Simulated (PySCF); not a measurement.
Gas-phase reaction: 2 CH2ClF + 2 C2HF5 + C = 2 C2H3Cl + 3 CF4

Method: PySCF energies plus ideal-gas RRHO corrections (1 bar). † marks an energy on the PBE0/def2-TZVP geometry and frequencies. MP2 freezes the core. Open shells (unrestricted): C (multiplicity 3); the rest are closed-shell singlets. Spin-orbit splitting is ignored; it lowers the true energy and changes the entropy of C. MP2 isn't extrapolated to the basis-set limit.

r2SCAN/def2-TZVP† gives ΔH°(298 K) = -724 kJ.

What do MP2/def2-SVP†, PBE0/def2-QZVP†, HF/def2-TZVP† give?

MP2/def2-SVP†: -774 kJ; PBE0/def2-QZVP†: -727 kJ; HF/def2-TZVP†: -557 kJ. For scale, ΔH°(298 K) is -724 kJ at this level, -714 kJ at ωB97M-V/def2-TZVP†, and runs from -901 to -557 kJ over the 19 levels computed.
